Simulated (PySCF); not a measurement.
Gas-phase reaction: 2 InF + H₂ = 2 InH + 2 F

Energies from PySCF, thermal terms from the rigid-rotor harmonic-oscillator model, ideal gas at 1 bar. † marks an energy on the PBE0/def2-TZVP geometry and frequencies; other levels use their own. CCSD(T) freezes the core. Open shells (unrestricted): F (multiplicity 2); the rest are closed-shell singlets. Spin-orbit splitting is ignored; it lowers the true energy and changes the entropy of F. In: scalar-relativistic def2 core potential, no spin-orbit coupling. InH: computed as isolated molecules; such fragments, hydroxides, amides, oligomers or adducts are transient or little studied in the gas. CCSD(T) isn't extrapolated to the basis-set limit.

CCSD(T)/def2-SVP† gives ΔH°(298 K) = 897 kJ.

Q: What do PBE0/def2-QZVP†, PBE/def2-SVP, PBE/def2-TZVP† give?

A: PBE0/def2-QZVP†: 970 kJ; PBE/def2-SVP: 1003 kJ; PBE/def2-TZVP†: 1029 kJ. For scale, ΔH°(298 K) is 897 kJ at this level, 979 kJ at ωB97M-V/def2-TZVP†, and runs from 686 to 1144 kJ over the 18 levels computed.
